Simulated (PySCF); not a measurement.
Gas-phase reaction: 5 SbCl3 + 3 Br2 = 2 SbBr3 + 3 SbCl5

Method: PySCF energies plus ideal-gas RRHO corrections (1 bar). † marks an energy on the PBE0/def2-TZVP geometry and frequencies. MP2 freezes the core. All species are closed-shell singlets. Sb: scalar-relativistic def2 core potential, no spin-orbit coupling. Br: all electrons, no relativistic terms. MP2 isn't extrapolated to the basis-set limit.

LDA/def2-TZVP† gives ΔH°(298 K) = -138 kJ.

**Question.** What do MP2/def2-SVP†, PBE/def2-TZVP†, ωB97M-V/def2-TZVP† give?

**Answer.** MP2/def2-SVP†: -182 kJ; PBE/def2-TZVP†: -12 kJ; ωB97M-V/def2-TZVP†: -67 kJ. For scale, ΔH°(298 K) is -138 kJ at this level, -67 kJ at ωB97M-V/def2-TZVP†, and runs from -182 to 114 kJ over the 17 levels computed.
